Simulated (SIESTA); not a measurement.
Input and output of a self-consistent single point for a (111) slab of Ir (cut from a parent of space group no. 225; 13 atoms in the cell) (SIESTA).

Computed with GGA PBE, numerical atomic orbitals DZP, PseudoDojo PBE standard norm-conserving potentials (rewritten from UPF to PSML) run with SIESTA 5.4.2.

The change in words: 13 atoms deep slab. Reference geometry:
```
Ir
1.0
    2.70171     0.00000     0.00000
    1.35086     2.33975     0.00000
    0.00000     0.00000    18.41181
Ir
3
Cartesian
  1.35086   0.77992   7.00000
  2.70172   1.55984   9.20590
  0.00000   0.00000  11.41180
```

Reference input (self-consistent single point, DFT, GGA PBE, numerical atomic orbitals DZP, PseudoDojo PBE standard norm-conserving potentials (rewritten from UPF to PSML)): XC.functional = GGA; XC.authors = PBE; potentials = PseudoDojo PBE standard; PAO.BasisSize = DZP; PAO.EnergyShift = 0.01 Ry; MeshCutoff = 400 Ry; kgrid.MonkhorstPack = 6 6 1; OccupationFunction = MP; OccupationMPOrder = 0; ElectronicTemperature = 100 meV; MaxSCFIterations = 150; SCF.Mixer.Method = Pulay. This run's input differs from it in these lines:

```diff
@@ -4,3 +4,3 @@
 
-NumberOfAtoms                3
+NumberOfAtoms                13
 NumberOfSpecies              1
@@ -13,3 +13,3 @@
      1.350857000    2.339753000    0.000000000
-     0.000000000    0.000000000   18.411806000
+     0.000000000    0.000000000   40.471195000
 %endblock LatticeVectors
@@ -17,5 +17,15 @@
 %block AtomicCoordinatesAndAtomicSpecies
-     1.350855649    0.779916887    7.000002935  1
-     2.701715351    1.559836113    9.205903000  1
-     0.000000000    0.000000000   11.411803065  1
+     1.350855649    0.779916887    7.000019301  1
+     2.701715351    1.559836113    9.205901784  1
+     0.000000000    0.000000000   11.411784268  1
+     1.350855649    0.779916887   13.617788165  1
+     2.701715351    1.559836113   15.823670648  1
+     0.000000000    0.000000000   18.029674545  1
+     1.350855649    0.779916887   20.235597500  1
+     2.701715351    1.559836113   22.441520455  1
+     0.000000000    0.000000000   24.647524352  1
+     1.350855649    0.779916887   26.853406835  1
+     2.701715351    1.559836113   29.059410732  1
+     0.000000000    0.000000000   31.265293216  1
+     1.350855649    0.779916887   33.471175699  1
 %endblock AtomicCoordinatesAndAtomicSpecies
```

Output (repeated stretches shortened):

```
        iscf     Eharris(eV)        E_KS(eV)     FreeEng(eV)     dDmax    Ef(eV) dHmax(eV)
   scf:    1   -40736.470362   -40629.654590   -40629.711441  1.878492  0.475529 86.404192
   scf:    2   104304.140968     6682.429560     6682.396542 37.518409 -3.993891**********
   scf:    3   -27921.672342   -38977.865061   -38977.915684 38.190804 -1.907643361.921687
   scf:    4   -38853.999181   -40177.247865   -40177.323049  1.032662 -1.364660168.598525
   scf:    5   -40637.764249   -40649.841046   -40649.901661  0.590515 -1.383727 49.668710
   scf:    6   -40585.536089   -40685.559452   -40685.603954  0.385634 -1.599919 59.266157
   [... lines left out ...]
   scf:  138   -29401.130666   -36828.009799   -36828.049872 14.167734 -1.134887534.447085
   scf:  139    -9799.752685   -32498.354654   -32498.396764 14.604323  0.562315742.575030
   [... 7 lines left out ...]
   scf:  147   -40569.991370   -40663.209521   -40663.280989  1.132074 -2.067075 58.582675
   scf:  148   -39763.539528   -40396.885056   -40396.953741  0.555720 -2.224200170.496503
   scf:  149   -40744.872013   -40683.905695   -40683.978690  0.462125 -2.186884 70.053227
   scf:  150   -24392.668023   -35465.119989   -35465.160388  2.910174 -2.377187748.305958
SCF_NOT_CONV: SCF did not converge in maximum number of steps (required).
SCF_NOT_CONV: SCF did not converge in maximum number of steps (required).
Geom step, scf iteration, dDmax, dHmax:    0   150      2.910174    54.999473
Geom step, scf iteration, dDmax, dHmax:    0   150      2.910174    54.999473

ABNORMAL_TERMINATION
ABNORMAL_TERMINATION
Stopping Program from Node:    0
Stopping Program from Node:    0
```

The run ended unconverged after 150 iterations. 

The starting cell has typed, rounded lattice constants, without a prior relaxation at this level. The slab is cut from that crystal, and its faces are unrelaxed. Its lattice was rescaled by up to half a per cent. Values carry the incompleteness of an atom-centred basis.

Cost on one core of a shared machine: roughly 10 min.
